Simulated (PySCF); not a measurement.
Gas-phase reaction: Al2H6 + 3 C2H2 (acetylene) + 4 Cl = 2 Al(CH3)2Cl + 2 CCl

Energies from PySCF, thermal terms from the rigid-rotor harmonic-oscillator model, ideal gas at 1 bar. † marks an energy on the PBE0/def2-TZVP geometry and frequencies; other levels use their own. CCSD(T) freezes the core. 6-31G* has spherical d functions here. Open shells (unrestricted): Cl (multiplicity 2, electronic degeneracy 6), CCl (multiplicity 2, electronic degeneracy 4); the rest are closed-shell singlets. Spin-orbit splitting is ignored; it lowers the true energy and changes the entropy of Cl, CCl. B3LYP is the form with VWN-RPA correlation. Methyl groups turn as free rotors in Al(CH3)2Cl. Al2H6, Al(CH3)2Cl: computed as isolated molecules; such fragments, hydroxides, amides, oligomers or adducts are transient or little studied in the gas. CCSD(T) isn't extrapolated to the basis-set limit; its ΔH°(298 K) is -806.1 kJ in def2-SVP and -903.5 kJ in def2-TZVPP. The harmonic model lacks anharmonicity and excited electronic states, which grow with temperature; levels with a mode under 35 cm⁻¹ are left out.

ΔH° and ΔS° at 298 K: B3LYP/6-31G* -919 kJ, -413 J/K; B3LYP/def2-TZVP† -899 kJ, -408 J/K; CCSD(T)/def2-TZVPP† -903 kJ, -408 J/K; HF/6-31G* -729 kJ, -405 J/K; M06-2X/def2-TZVP† -970 kJ, -408 J/K.

Problem. With the heat capacities included, give log10 K (1 bar) at 500, 800, 1200, 1800, 2500 K from B3LYP/6-31G*, B3LYP/def2-TZVP†, CCSD(T)/def2-TZVPP†, HF/6-31G*, M06-2X/def2-TZVP†.

Solution. 
```tsv
T (K)	B3LYP/6-31G*	B3LYP/def2-TZVP†	CCSD(T)/def2-TZVPP†	HF/6-31G*	M06-2X/def2-TZVP†
500	74.2	72.4	72.8	54.8	79.8
800	37.6	36.7	37.0	25.8	41.3
1200	17.1	16.6	16.8	9.5	19.7
1800	3.2	3.1	3.2	-1.5	5.2
2500	-4.6	-4.5	-4.5	-7.8	-3.1
```
